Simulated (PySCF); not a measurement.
Gas-phase reaction: GaCl3 + 3 ICl = GaI3 + 3 Cl2

Method: PySCF energies (xtb for GFN2) plus ideal-gas RRHO corrections (1 bar). † marks an energy on the PBE0/def2-TZVP geometry and frequencies; other levels use their own. MP2 and CCSD(T) freeze the core. All species are closed-shell singlets. B3LYP is the form with VWN-RPA correlation. I: scalar-relativistic def2 core potential, no spin-orbit coupling. Ga: all electrons, no relativistic terms. MP2 isn't extrapolated to the basis-set limit. CCSD(T) isn't extrapolated to the basis-set limit.

| level | ΔH°(298 K), kJ |
|---|---|
| B3LYP/def2-TZVP† | … |
| CCSD(T)/def2-SVP† | … |
| GFN2-xTB | 188 |
| MP2/def2-SVP† | … |
| PBE0/def2-TZVP | 235 |
| ωB97X-V/def2-TZVP† | 253 |

Q: Some entries are withheld; supply them.

A: 
- B3LYP/def2-TZVP†, ΔH°(298 K), kJ: 249
- CCSD(T)/def2-SVP†, ΔH°(298 K), kJ: 253
- MP2/def2-SVP†, ΔH°(298 K), kJ: 257
